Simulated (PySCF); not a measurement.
Gas-phase reaction: BH₂ + CH + C₂H₆ = B(CH₃)₃

Energies from PySCF, thermal terms from the rigid-rotor harmonic-oscillator model, ideal gas at 1 bar. S°(298 K) at PBE0/def2-TZVP differs from the NASA 1993 table for BH₂ (+14 J/mol/K); whether the harmonic model or the table's entry is off was not settled. † marks an energy on the PBE0/def2-TZVP geometry and frequencies; other levels use their own. Open shells (unrestricted): BH₂ (multiplicity 2), CH (multiplicity 2, electronic degeneracy 4); the rest are closed-shell singlets. Spin-orbit splitting is ignored; it lowers the true energy and changes the entropy of CH. B3LYP is the form with VWN-RPA correlation. Methyl groups turn as free rotors in B(CH₃)₃. The harmonic model lacks anharmonicity and excited electronic states, which grow with temperature; levels with a mode under 35 cm⁻¹ are left out. Internal rotation in C₂H₆ is treated as a harmonic vibration of one conformer, which makes the entropy rough. Warning, spin contamination: CH (B3LYP/def2-TZVP†, BLYP/def2-TZVP†, M06-2X/def2-TZVP†, PBE/def2-SVP, PBE0/def2-QZVP†, PBE0/def2-SVP†).

ΔH° and ΔS° at 298 K: B3LYP/def2-TZVP† -921 kJ, -287 J/K; BLYP/def2-TZVP† -908 kJ, -287 J/K; M06-2X/def2-TZVP† -952 kJ, -287 J/K; PBE/def2-SVP -998 kJ, -287 J/K; PBE0/def2-QZVP† -968 kJ, -287 J/K; PBE0/def2-SVP† -988 kJ, -287 J/K.

With the heat capacities included, give log10 K (1 bar) at 500, 600, 1000, 1600, 2500 K from B3LYP/def2-TZVP†, BLYP/def2-TZVP†, M06-2X/def2-TZVP†, PBE/def2-SVP, PBE0/def2-QZVP†, PBE0/def2-SVP†.


```
T (K)  B3LYP/def2-TZVP†  BLYP/def2-TZVP†  M06-2X/def2-TZVP†  PBE/def2-SVP  PBE0/def2-QZVP†  PBE0/def2-SVP†
-----  ----------------  ---------------  -----------------  ------------  ---------------  --------------
500                81.2             79.7               84.4          89.2             86.0            88.2
600                65.1             63.9               67.8          71.8             69.1            70.9
1000               32.9             32.2               34.5          36.9             35.3            36.4
1600               14.8             14.4               15.9          17.4             16.4            17.0
2500                4.1              3.8                4.8           5.8              5.1             5.5
```
